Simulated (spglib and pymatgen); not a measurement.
Total pair distribution g(r) of the ideal crystal, all pairs weighted alike, broadened by a Gaussian of σ = 0.08 Å:

(r (Å), g(r)): (2.2, 0.00); (2.3, 0.02); (2.4, 0.19); (2.5, 0.63); (2.6, 1.00); (2.7, 1.12); (2.8, 1.87); (2.9, 3.12); (3.0, 3.02); (3.1, 1.58); (3.2, 0.27); (3.3, 0.01); (3.4, 0.03); (3.5, 0.25); (3.6, 0.77); (3.7, 0.95); (3.8, 0.88); (3.9, 1.49); (4.0, 2.68); (4.1, 3.24); (4.2, 2.39); (4.3, 1.22); (4.4, 0.46); (4.5, 0.48); (4.6, 0.35); (4.7, 0.32); (4.8, 1.06); (4.9, 1.32); (5.0, 0.69); (5.1, 0.60); (5.2, 0.76); (5.3, 0.55); (5.4, 0.40); (5.5, 0.33); (5.6, 0.43); (5.7, 0.69); (5.8, 0.79); (5.9, 0.71); (6.0, 0.60)

Problem. To which candidate does the pair distribution belong?
A) Tb3Co11B4, P6/mmm (No. 191), a = b = 5.0368 Å, c = 9.7640 Å, α = β = 90.00°, γ = 120.00°
B) Tb(CoB)4, P4₂/nmc, origin choice 1 (No. 137), a = b = 5.0004 Å, c = 6.9782 Å, α = β = γ = 90.00°
C) Tb6InCo2, Immm (No. 71), a = 9.3616 Å, b = 9.7556 Å, c = 9.9369 Å, α = β = γ = 90.00°
D) Tb6CoBr10, P-1 (No. 2), a = 7.2998 Å, b = 8.9770 Å, c = 9.1593 Å, α = 108.24°, β = 97.19°, γ = 105.38°

Solution. D, Tb6CoBr10, P-1 (No. 2), a = 7.2998 Å, b = 8.9770 Å, c = 9.1593 Å, α = 108.24°, β = 97.19°, γ = 105.38°

Other candidates: Tb6InCo2, DFT-relaxed, Materials Project mp-1208520; Tb(CoB)4, DFT-relaxed, Materials Project mp-1106036; Tb3Co11B4, DFT-relaxed, Materials Project mp-1188805.

The structure is the DFT-relaxed one (GGA, GGA+U or r2SCAN) of Materials Project entry mp-1188309. (spglib and pymatgen; tolerance 0.01 Å.)
